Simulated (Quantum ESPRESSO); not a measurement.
**Quadrupole interaction in Cs$_{2}$LiSbBr$_{6}$ (changed cell)**

```yaml
crystal:
  lattice:
    - [0.00000, 5.57310, 5.74198]
    - [5.57310, 0.00000, 5.74198]
    - [5.57310, 5.57310, 0.00000]
  atoms:
    - { symbol: Cs, position: [0.75000, 0.75000, 0.75000] }
    - { symbol: Cs, position: [0.25000, 0.25000, 0.25000] }
    - { symbol: Li, position: [0.50000, 0.50000, 0.50000] }
    - { symbol: Sb, position: [0.00000, 0.00000, 0.00000] }
    - { symbol: Br, position: [0.74676, 0.25324, 0.25324] }
    - { symbol: Br, position: [0.25324, 0.74676, 0.74676] }
    - { symbol: Br, position: [0.25324, 0.74676, 0.25324] }
    - { symbol: Br, position: [0.74676, 0.25324, 0.74676] }
    - { symbol: Br, position: [0.24684, 0.24684, 0.75316] }
    - { symbol: Br, position: [0.75316, 0.75316, 0.24684] }
```
The cell was made here from a computed Materials Project entry: strained by +2 % along the cube axis and by -1 % across it, atoms relaxed (PBE without dispersion, pw.x of a modified build of Quantum ESPRESSO, symmetry kept). The parent is Cs2LiSbBr6 in Fm-3m; whether this form has been observed was not checked. Stability against distortions was not tested.

Computed: field gradients by PBE PAW (JTH datasets; density from pw.x of Quantum ESPRESSO, gradients reconstructed from it by a script), 20 Ha, k-mesh 4×4×4 through Γ.

```json
[
 {"site": "Cs (atoms 1, 2)", "site symmetry": "-4m2", "Vzz (10²¹ V/m²)": "under 0.2", "η_Q": "–", "∣C_Q∣ (MHz)": "under 0.016 (¹³³Cs)"},
 {"site": "Li (atom 3)", "site symmetry": "4/mmm", "Vzz (10²¹ V/m²)": "under 0.2", "η_Q": "–", "∣C_Q∣ (MHz)": "under 0.19 (⁷Li)"},
 {"site": "Sb (atom 4)", "site symmetry": "4/mmm", "Vzz (10²¹ V/m²)": "-0.53", "η_Q": "0.00", "∣C_Q∣ (MHz)": "6.99 (¹²¹Sb)"},
 {"site": "Br1 (atoms 5, 6, 7, 8)", "site symmetry": "m2m", "Vzz (10²¹ V/m²)": "26.65", "η_Q": "0.04", "∣C_Q∣ (MHz)": "202 (⁷⁹Br)"},
 {"site": "Br2 (atoms 9, 10)", "site symmetry": "4mm", "Vzz (10²¹ V/m²)": "26.10", "η_Q": "0.00", "∣C_Q∣ (MHz)": "198 (⁷⁹Br)"}
]
```

Quadrupole moments taken as inputs (sizes, barn, from the tables of PySCF and pymatgen): ¹³³Cs 0.00343, ⁷Li 0.0401, ¹²¹Sb 0.543, ⁷⁹Br 0.313.

Convention: |Vzz| is the largest principal value, η_Q = (Vxx − Vyy)/Vzz, |C_Q| = |eQVzz/h|. Cores are frozen. Against all-electron runs on small test molecules, this scheme's |Vzz| missed by −5 % on Br. Sb had no test against all-electron runs. Spin–orbit coupling is left out, a limit on Sb.
